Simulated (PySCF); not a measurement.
Gas-phase reaction: CH₃CF₃ + 2 C₂H₃ (vinyl) → 3 CH₂CHF

Method: PySCF energies (xtb for GFN2) plus ideal-gas RRHO corrections (1 bar). † marks an energy on the PBE0/def2-TZVP geometry and frequencies; other levels use their own. 6-31G* has spherical d functions here. Open shells (unrestricted): C₂H₃ (vinyl) (multiplicity 2); the rest are closed-shell singlets. GFN2 has no spin-polarisation term. B3LYP is the form with VWN-RPA correlation. The harmonic model lacks anharmonicity and excited electronic states, which grow with temperature; levels with a mode under 35 cm⁻¹ are left out. Internal rotation in CH₃CF₃ is treated as a harmonic vibration of one conformer, which makes the entropy rough.

| level | ΔE electronic, kJ | ΔH°(298 K), kJ | ΔS°(298 K), J/K | ΔG°(1600 K), kJ |
|---|---|---|---|---|
| B3LYP/6-31G* | -265 | -250 | 3 | -242 |
| GFN2-xTB | -411 | -394 | -1 | -377 |
| M06-2X/def2-TZVP† | -277 | -262 | 3 | -253 |
| PBE/def2-SVP | -276 | -261 | 3 | -252 |
| PBE0/def2-TZVP | -267 | -252 | 3 | -243 |
| r2SCAN/def2-TZVP† | -244 | -229 | 3 | -220 |
| ωB97M-V/def2-TZVP† | -284 | -269 | 3 | -260 |
ΔH° is lowest at GFN2-xTB and highest at r2SCAN/def2-TZVP†. No reference value is set beside these.
